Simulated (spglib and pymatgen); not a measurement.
Space group Pm-3m (No. 221); a = b = c = 2.5870 Å, α = β = γ = 90.00°

```json
[
 {"atom": "Be", "site": "1a", "symmetry": "m-3m", "x": "0.0000", "y": "0.0000", "z": "0.0000"},
 {"atom": "Ni", "site": "1b", "symmetry": "m-3m", "x": "0.5000", "y": "0.5000", "z": "0.5000"}
]
```

Problem. What layers does a cut along (111) meet, and what is the surface unit cell?

Solution. Surface mesh 3.659 Å × 3.659 Å, angle 120.0°, area 11.59 Å². The stacking repeats (up to a lateral shift) every 1.494 Å. Layers (atoms within 0.1 Å grouped), per mesh:

```json
[
 {"layer": "1", "height (Å)": "0.00", "atoms": "Be", "gap to next (Å)": "0.75"},
 {"layer": "2", "height (Å)": "0.75", "atoms": "Ni", "gap to next (Å)": "0.75"}
]
```

Coordinates from mp-1033 of the Materials Project (computed, not measured). Analysis: spglib and pymatgen, 0.01 Å.
